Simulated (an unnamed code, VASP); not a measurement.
**MgB2: VASP beside the unnamed code**

Aim: how closely do two programs agree when they are given the same cell, functional and k mesh? The cell is taken from a series of VASP runs on this material, whose earlier steps may have relaxed, scaled or displaced it; both programs get it as it stands.

Main program and level: unnamed code; plane waves, with VASP 6.6.1 beside it; zone-centre phonons at PBEsol.

**1. Set-up**

It takes space group P6/mmm (No. 191, hexagonal). The conventional cell has a = 3.068 Å, b = 3.068 Å, c = 3.485 Å, α = 90.00°, β = 90.00°, γ = 120.00°. Nearest to Mg lie 12 B at 2.48 Å. B has 3 B at 1.77 Å and 6 Mg at 2.48 Å nearest. Farther neighbours are not listed.

**2. The unnamed code: zone-centre phonons, PBEsol**

The unnamed code runs on its default PAW (the set named soft_2) files.

Second derivatives magnify differences that forces hide, and they need a tight electronic threshold.

Contents of input.yaml:

```yaml
crystal:
  lattice:
    - [3.0675817961, 0.0, 0.0]
    - [-1.533790898, 2.6566037636, 0.0]
    - [0.0, 0.0, 3.4849529218]
  atoms:
    - { symbol: Mg, position: [0.0, 0.0, 0.0] }
    - { symbol: B, position: [0.6666666667, 0.3333333333, 0.5] }
    - { symbol: B, position: [0.3333333333, 0.6666666667, 0.5] }
hamiltonian:
  xc: pbesol
  pseudopotentials: { kind: paw }
kpoints:
  mp_grid: { grid: [12, 12, 10] }
scf:
  occupations: { method: gaussian, width: 0.05 }
phonons:
  method: dfpt
  qpoints: [[0, 0, 0]]
```

Started as:

```console
> dft run input.yaml --threads 4 --pin off --max-ram 9216MiB --backend cpu --events-out ev --progress --plain --runs-dir out
```

Numbers of over 12 decimals in the logs are rounded to 6 here.

The log of the run:

```text
zone centre: on kpoints.mp_grid the ground state, and the responses unless they are solved on pairs of k-points, stand on 258 of the mesh's 1440 k-points, reduced under 4 symmetry operations, with k and −k counted as one. Each operation leaves every solved displacement unchanged or reverses it
Engine: dft, aarch64-unknown-linux-gnu
Pseudopotentials: kind: paw
Pseudopotential: Mg, paw, valence charge 10, recommended cutoff 420 eV (normal), Mg.paw
Pseudopotential: B, paw, valence charge 3, recommended cutoff 420 eV (normal), B.paw
Functional definition: PBEsol
  exchange = pbesol_x
  correlation = pbesol_c
Crystal: 3 atoms, lattice volume = 28.400 Å³
Basis set: ecut = 420 eV, 563 PW (Γ), exchange–correlation on 48×48×48 points (8 copies of the dense FFT grid, shifted against one another)
Bands: 12, of which v1, the nominal top of the filled ones, is band 8 counted from 1 (7 counted from 0)
Symmetry: 24 space group operations
k-points: 258 of 1440 (irreducible under 4 space group operations, time reversal used)
Non-local potential: Mg, projectors of the file, l = 0: 3, l = 1: 2, l = 2: 1
Non-local potential: B, projectors of the file, l = 0: 2, l = 1: 2, l = 2: 1
PAW form: soft (Blöchl's): semilocal exchange-correlation on the pseudo side does not see the compensation charge
PAW frozen core: Mg, regenerated for the run's functional, and the local potential with it (the file was generated under x = pbe(κ = 0.804, μ = 0.219515), c = pbe(β = 0.066725))
PAW frozen core: B, regenerated for the run's functional, and the local potential with it (the file was generated under x = pbe(κ = 0.804, μ = 0.219515), c = pbe(β = 0.066725))
PAW one-centre angular grid: Mg, 110 points (default); XC on 64 Gauss nodes
PAW one-centre angular grid: B, 110 points (default); XC on 64 Gauss nodes
Initial density: superposition of atomic densities (neutral atoms: chi_scale 0, normalization atom), corrected by the library's trained network
Initial wavefunctions: pseudopotential atomic-orbital guess
Functional: x = pbesol(κ = 0.804, μ = 0.123457), c = pbesol(β = 0.046)
SCF iter   1: F=—  HF=-2217.790843 eV  |F-HF|=—  |Δ(HF+E_count)|=         —  Δρ=4.21e-3  dr2=6.92e-3  ethr=1.77e-3  ⟨swp⟩=5.3  Hψ=16641  notcnv=0
preconditioner: auto → none  [insulator: Δε(μ)=0.117 eV  Ē_g=11.276 eV  σ=0.050 eV  W_gap=0.69  n_scr=8 (ndim 8)  ℏωp=19.7 eV  f_vac=0.000  D(μ)=0.21/eV (n_scr^D=0)  ε∞_Penn≈4.1]
SCF iter   2: F=—  HF=-2217.788746 eV  |F-HF|=—  |Δ(HF+E_count)|=   2.10e-3  Δρ=1.17e-3  dr2=2.50e-4  ethr=4.32e-5  ⟨swp⟩=2.0  Hψ=6432  notcnv=0  defer=4
SCF iter   3: F=—  HF=-2217.788660 eV  |F-HF|=—  |Δ(HF+E_count)|=   8.68e-5  Δρ=3.17e-4  dr2=1.91e-5  ethr=1.56e-6  ⟨swp⟩=2.4  Hψ=4904  notcnv=0  defer=4
SCF iter   4: F=—  HF=-2217.788661 eV  |F-HF|=—  |Δ(HF+E_count)|=   1.68e-6  Δρ=7.82e-5  dr2=7.76e-7  ethr=1.19e-7  ⟨swp⟩=2.1  Hψ=4122  notcnv=0  defer=4
SCF iter   5: F=—  HF=-2217.788661 eV  |F-HF|=—  |Δ(HF+E_count)|=   2.41e-7  Δρ=5.29e-6  dr2=4.59e-9  ethr=4.85e-9  ⟨swp⟩=2.0  Hψ=4994  notcnv=0  defer=4
SCF iter   6: F=—  HF=-2217.788661 eV  |F-HF|=—  |Δ(HF+E_count)|=   1.42e-9  Δρ=8.36e-7  dr2=1.10e-10  ethr=2.87e-11  ⟨swp⟩=2.1  Hψ=4936  notcnv=0  defer=4
SCF iter   7: F=-2217.788661 eV  HF=-2217.788661 eV  |F-HF|=1.82e-12  |Δ(HF+E_count)|=  3.41e-11  Δρ=9.46e-8  dr2=1.29e-12  ethr=1.00e-12  ⟨swp⟩=5.5  Hψ=12663  notcnv=0
SCF 1 converged in 7 iterations: F = -2217.788661 eV  dr2 = 1.29e-12
  greatest PAW one-centre occupation: 1.000 electrons in one spin orbital (limit 2), on the Mg atom at site 0 (counted from 0), in its partial waves of l = 0
DFPT response loops at Γ: preconditioner auto → Kerker (q_TF=auto, 2.479 Å⁻¹) (partly filled bands, converged f_vac=0.000); β = 1.00, the filter's whole step (`scf.mixing.beta` (0.50) is not read by the response loops under this deck's `scf.mixing.preconditioner`; to damp them name `kerker` or `kerker_dos`, under which they read `scf.mixing.beta`, and type it under 1.00, their step now; both keys bind the ground state too); Broyden in place of MSR1
SCF converged after 7 iterations
Free energy (F): -2217.788661 eV
Harris-Foulkes:  -2217.788661 eV  (|F-HF|=1.82e-12)
Internal energy: -2217.788286 eV  (E = F + TS)
E sigma→0 (E₀):  -2217.788474 eV
Entropy (-TS):   -0.000376 eV (-0.125 meV/atom)
Fermi energy:    9.330070 eV
--- Per-component energies (eV) ---
  E_band       = -288.325710
  E_kinetic    = 174.486507
  E_local      = -1511.146930  (includes V_loc(G=0)·N_el)
  E_nonlocal   = 118.771609
  E_hartree    = 537.653295
  E_xc         = -93.885568
  E_vxc        = -115.058953  (∫ρ·V_xc dr)
  E_paw        = -431.409529  (= ΣΔE_a)
  E_vpaw       = -30.684540  (= ΣTr[D̂ρ^β])
  E_aug_tail   = -0.000011  (compensation charges beyond the density's cutoff)
  E_ewald      = -1012.345941
  E_core_change = 0.088284  (= ΣΔE_core)
  E_smearing   = -0.000376  (= −TS)
  E_closure    = 0.000000  (closes the sum)
  Σ components = -2217.788661   (vs F -2217.788661, Δ=0.00e0)
--- Band table (eV; the first three rows and the last of 258) ---
  k-point 0: bands = [... 4 lower, -3.1276, 6.4851, 9.7614, 9.7614, 11.1730, 15.7165, 15.7165, 17.6577]
  k-point 1: bands = [... 4 lower, -3.0380, 5.8038, 9.7963, 9.7963, 12.0601, 15.7458, 15.7458, 17.6328]
  k-point 2: bands = [... 4 lower, -2.7794, 4.5052, 9.8906, 9.8906, 13.9724, 15.8250, 15.8250, 17.5693]
  k-point 257: bands = [... 4 lower, 1.1276, 4.5037, 5.3575, 5.3858, 9.2924, 14.1865, 18.8998, 19.9656]
--- Phonons (Γ-DFPT): 4 representative perturbations + reference, on 258 of 1440 k-points (Σ response iterations 12) ---
  k mesh reduced under 4 symmetry operations, with k and −k counted as one. Each operation leaves every solved displacement unchanged or reverses it
  ASR residual: 1.048e-4 → 0.000e0 eV/Å²; symmetrization residual: 1.315e-6 eV/Å²
  ASR residual per site (eV/Å²): 1.05e-4 4.20e-5 4.20e-5
  Γ frequencies (cm⁻¹): 0.00 0.00 0.00 344.92 344.92 411.60 691.86 722.89 722.89
  non-analytic LO–TO correction: not included (Born effective charges unavailable; polar crystals: no LO–TO splitting at Γ)
--- Phonons (arbitrary-q DFPT): 1 explicit q-point ---
  q = [0, 0, 0] (of the zone-centre solve; hermiticity 2.26e-7, symmetrization 6.03e-11): -0.00 0.00 0.00 344.92 344.92 411.60 691.86 722.89 722.89
  sum rule: each row above includes the acoustic sum rule's correction from the zone centre's row sums; it moved no ω² by more than (1.08 cm⁻¹)²
```

Wall time 6.6 s (4 threads of Arm Neoverse V2, shared host); peak memory 0.53 GiB; 24 s of CPU time.

In the SCF lines HF is the Harris–Foulkes energy and dr2 the Hartree energy of the density residual, in eV; the loop may stop once dr2 is under the threshold and the program's other checks hold. Hψ counts applications of the Hamiltonian.

(Part 1 of 2 ends here.)

[Lines on the potential files, build, host, timing and source positions are cut from VASP's logs without a mark.]

[Logs are printed without paths, hosts, clocks, repeated set-up lines and the standing remarks that a program may print on its own settings, such as how far it seeks lower states.]

[Hosts, paths, dates, database ids (printed as entryN), source tags and the programs' standing remarks are cut or masked in the printed files.]
